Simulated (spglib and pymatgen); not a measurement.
## Ba(B₂Pt₃)₂ structure problem

A powder of Ba(B2Pt3)2 is trigonal.

Simulated powder pattern, Cu Kα, λ = 1.54184 Å (kinematic, ideal powder, no thermal factors, no anomalous dispersion; the 18 strongest lines at most, above 1 %, up to 2θ = 90°):

| 2θ (°) | I/Imax (%) |
|---|---|
| 16.41 | 29 |
| 23.63 | 15 |
| 33.16 | 100 |
| 34.16 | 22 |
| 38.11 | 25 |
| 45.14 | 14 |
| 47.79 | 15 |
| 48.35 | 46 |
| 53.81 | 10 |
| 57.15 | 14 |
| 59.24 | 17 |
| 62.55 | 7.5 |
| 69.60 | 8.8 |
| 70.19 | 11 |
| 79.44 | 10.0 |
| 79.86 | 7.3 |
| 81.54 | 17 |
| 86.91 | 5.6 |

Q: Index the lines and give the lattice centring and cell parameters.

A: Centring P, a = b = 6.239 Å, c = 5.250 Å, α = β = 90.00°, γ = 120.00°. Lines: 16.41° (1 0 -1 0), 23.63° (1 0 -1 1)+(0 1 -1 1), 33.16° (2 0 -2 0), 34.16° (0002), 38.11° (0 1 -1 2)+(1 0 -1 2), 45.14° (1 1 -2 2), 47.79° (1 2 -3 1)+(2 1 -3 1), 48.35° (0 2 -2 2)+(2 0 -2 2), 53.81° (3 0 -3 1)+(0 3 -3 1), 57.15° (2 1 -3 2)+(1 2 -3 2), 59.24° (2 2 -4 0), 62.55° (0 3 -3 2)+(3 0 -3 2), 69.60° (4 0 -4 0), 70.19° (2 2 -4 2), 79.44° (3 2 -5 1)+(2 3 -5 1), 79.86° (0 4 -4 2)+(4 0 -4 2), 81.54° (0 2 -2 4)+(2 0 -2 4), 86.91° (2 3 -5 2)+(3 2 -5 2). The structure behind the pattern has space group P-3m1 (No. 164); the lines alone need not fix it.

Coordinates from mp-1228679 of the Materials Project (computed, not measured). Worked out with spglib and pymatgen to 0.01 Å.
